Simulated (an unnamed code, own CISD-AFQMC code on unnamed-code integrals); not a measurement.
AlCl, SMILES `[Al][Cl]` (lower singlet) (charge 0, multiplicity 1). This singlet lies 2.96 eV below the relaxed triplet at the level composite: frozen-core CCSD(T) with HF/cc-pV5Z and the correlation energy extrapolated as X^-3 from cc-pVQZ and cc-pV5Z, plus CCSDT(Q) minus CCSD(T) in cc-pVTZ // B3LYP-D3(BJ)/def2-TZVP (unnamed code).

Z-matrix (Å, degrees):
```
Al
Cl 1 2.1602
```
Charge 0, spin multiplicity 1.

Frozen-core energies in cc-pVTZ from the unnamed code at a geometry from B3LYP-D3(BJ)/def2-TZVP; the HF reference has <S^2> = 0.00 and the T1 diagnostic is 0.012.

```json
[
 {"level": "HF", "energy (Ha)": "-701.51070"},
 {"level": "MP2", "energy (Ha)": "-701.75151"},
 {"level": "CCSD", "energy (Ha)": "-701.77743"}
]
```

**Question.** Estimate the energies of CCSD(T), CCSDT, CCSDT(Q), phaseless AFQMC, CISD trial (own CISD-AFQMC code on the unnamed code integrals; ±0.30 mHa) and CCSDTQ, and give each level's difference from CCSDTQ.

**Answer.** 
| level | energy (Ha) | difference from CCSDTQ (mHa) |
|---|---|---|
| MP2 | -701.75151 | 38.01 |
| CCSD | -701.77743 | 12.09 |
| CCSD(T) | -701.78829 | 1.23 |
| CCSDT | -701.78895 | 0.57 |
| CCSDT(Q) | -701.78952 | 0.00 |
| phaseless AFQMC, CISD trial (own CISD-AFQMC code on the unnamed code integrals; ±0.30 mHa) | -701.78905 | 0.47 |
| CCSDTQ | -701.78952 | 0.00 |
